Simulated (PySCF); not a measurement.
Gas-phase reaction: Si(CH3)4 + (CH3)2SiH2 = 2 (CH3)3SiH

Method: PySCF energies (xtb for GFN2) plus ideal-gas RRHO corrections (1 bar). † marks an energy on the PBE0/def2-TZVP geometry and frequencies; other levels use their own. MP2 and CCSD(T) freeze the core. 6-31G* has spherical d functions here. All species are closed-shell singlets. B3LYP is the form with VWN-RPA correlation. MP2 isn't extrapolated to the basis-set limit; its ΔH°(298 K) is 3.1 kJ in def2-SVP and 1.8 kJ in def2-TZVPP. CCSD(T) isn't extrapolated to the basis-set limit. The harmonic model lacks anharmonicity and excited electronic states, which grow with temperature; levels with a mode under 35 cm⁻¹ are left out. Internal rotation in Si(CH3)4, (CH3)2SiH2, (CH3)3SiH is treated as a harmonic vibration of one conformer, which makes the entropy rough.

```json
[
 {"level": "B3LYP/def2-TZVP†", "ΔE electronic, kJ": "-1", "ΔH°(298 K), kJ": "0", "ΔS°(298 K), J/K": "9", "ΔG°(600 K), kJ": "-6"},
 {"level": "BLYP/def2-TZVP†", "ΔE electronic, kJ": "-1", "ΔH°(298 K), kJ": "-1", "ΔS°(298 K), J/K": "9", "ΔG°(600 K), kJ": "-6"},
 {"level": "CCSD(T)/def2-SVP†", "ΔE electronic, kJ": "2", "ΔH°(298 K), kJ": "3", "ΔS°(298 K), J/K": "9", "ΔG°(600 K), kJ": "-2"},
 {"level": "GFN2-xTB", "ΔE electronic, kJ": "-1", "ΔH°(298 K), kJ": "-1", "ΔS°(298 K), J/K": "7", "ΔG°(600 K), kJ": "-5"},
 {"level": "HF/6-31G*", "ΔE electronic, kJ": "0", "ΔH°(298 K), kJ": "0", "ΔS°(298 K), J/K": "9", "ΔG°(600 K), kJ": "-6"},
 {"level": "HF/def2-TZVP†", "ΔE electronic, kJ": "-1", "ΔH°(298 K), kJ": "0", "ΔS°(298 K), J/K": "9", "ΔG°(600 K), kJ": "-6"},
 {"level": "MP2/def2-TZVPP†", "ΔE electronic, kJ": "1", "ΔH°(298 K), kJ": "2", "ΔS°(298 K), J/K": "9", "ΔG°(600 K), kJ": "-3"},
 {"level": "PBE/def2-SVP", "ΔE electronic, kJ": "0", "ΔH°(298 K), kJ": "1", "ΔS°(298 K), J/K": "9", "ΔG°(600 K), kJ": "-5"},
 {"level": "PBE0/def2-SVP†", "ΔE electronic, kJ": "0", "ΔH°(298 K), kJ": "1", "ΔS°(298 K), J/K": "9", "ΔG°(600 K), kJ": "-5"},
 {"level": "PBE0/def2-TZVP", "ΔE electronic, kJ": "-1", "ΔH°(298 K), kJ": "0", "ΔS°(298 K), J/K": "9", "ΔG°(600 K), kJ": "-5"},
 {"level": "r2SCAN/def2-TZVP†", "ΔE electronic, kJ": "0", "ΔH°(298 K), kJ": "1", "ΔS°(298 K), J/K": "9", "ΔG°(600 K), kJ": "-5"}
]
```
ΔH° is lowest at GFN2-xTB and highest at CCSD(T)/def2-SVP†. No reference value is set beside these.
